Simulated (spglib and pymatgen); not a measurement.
**NbCo$_{3}$ structure problem**

```
CELL_PARAMETERS angstrom
      4.71962     0.00000     0.00000
     -2.35981     4.08731     0.00000
      0.00000     0.00000    15.47175
ATOMIC_POSITIONS crystal
  Nb 0.66667 0.33333 0.16911
  Nb 0.33333 0.66667 0.66911
  Nb 0.00000 0.00000 0.89984
  Nb 0.00000 0.00000 0.39984
  Nb 0.00000 0.00000 0.08981
  Nb 0.00000 0.00000 0.58981
  Co 0.99947 0.49974 0.49863
  Co 0.49974 0.99947 0.99863
  Co 0.50026 0.49974 0.49863
  Co 0.00053 0.50026 0.99863
  Co 0.50026 0.00053 0.49863
  Co 0.49974 0.50026 0.99863
  Co 0.16476 0.32951 0.25037
  Co 0.83524 0.16476 0.75037
  Co 0.67049 0.83524 0.25037
  Co 0.83524 0.67049 0.75037
  Co 0.16476 0.83524 0.25037
  Co 0.32951 0.16476 0.75037
  Co 0.33333 0.66667 0.84825
  Co 0.66667 0.33333 0.34825
  Co 0.33333 0.66667 0.37230
  Co 0.66667 0.33333 0.87230
  Co 0.66667 0.33333 0.62370
  Co 0.33333 0.66667 0.12370
```

Question: Compute the reciprocal basis b1, b2, b3 (a_i·b_j = 2π δ_ij).

Answer: rows in 1/Å:
```
1.3313  0.7686  0.0000
0.0000  1.5372  0.0000
0.0000  0.0000  0.4061
```

Zone volume 0.8311 Å⁻³.

Question: Reduce the Γ-centred 12×12×4 Monkhorst–Pack mesh by symmetry and time reversal: how many points are left?

Answer: 57 of 576.

Coordinates from mp-570557 of the Materials Project (computed, not measured). (spglib and pymatgen; tolerance 0.01 Å.)
